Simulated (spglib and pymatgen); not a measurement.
Simulated powder pattern, Fe Kα, λ = 1.93735 Å (kinematic, ideal powder, no thermal factors, no anomalous dispersion; the 14 strongest lines at most, above 1 %, up to 2θ = 90°):

```json
[
 {"2θ (°)": "29.04", "I/Imax (%)": "40"},
 {"2θ (°)": "38.60", "I/Imax (%)": "7.8"},
 {"2θ (°)": "42.03", "I/Imax (%)": "51"},
 {"2θ (°)": "42.53", "I/Imax (%)": "16"},
 {"2θ (°)": "44.30", "I/Imax (%)": "100"},
 {"2θ (°)": "55.73", "I/Imax (%)": "36"},
 {"2θ (°)": "61.33", "I/Imax (%)": "21"},
 {"2θ (°)": "64.07", "I/Imax (%)": "10.0"},
 {"2θ (°)": "72.19", "I/Imax (%)": "22"},
 {"2θ (°)": "72.54", "I/Imax (%)": "14"},
 {"2θ (°)": "79.07", "I/Imax (%)": "15"},
 {"2θ (°)": "82.76", "I/Imax (%)": "12"},
 {"2θ (°)": "85.12", "I/Imax (%)": "3.6"},
 {"2θ (°)": "87.55", "I/Imax (%)": "17"}
]
```

**Question.** To which candidate does the pattern belong?
A) Pr(SiAg)2, I4/mmm (No. 139), a = b = 4.2524 Å, c = 10.6804 Å, α = β = γ = 90.00°
B) Tm(MnSi)2, I4/mmm (No. 139), a = b = 3.8445 Å, c = 10.4034 Å, α = β = γ = 90.00°
C) Pr(MnSi)2, I4/mmm (No. 139), a = b = 4.1448 Å, c = 10.6835 Å, α = β = γ = 90.00°
D) Pr(SiNi)2, I4/mmm (No. 139), a = b = 4.0587 Å, c = 9.5962 Å, α = β = γ = 90.00°

**Answer.** C, Pr(MnSi)2, I4/mmm (No. 139), a = b = 4.1448 Å, c = 10.6835 Å, α = β = γ = 90.00°

Other candidates: Tm(MnSi)2, DFT-relaxed, Materials Project mp-1207007; Pr(SiNi)2, DFT-relaxed, Materials Project mp-4439; Pr(SiAg)2, DFT-relaxed, Materials Project mp-31203.

Coordinates from mp-5423 of the Materials Project (computed, not measured). Worked out with spglib and pymatgen to 0.01 Å.
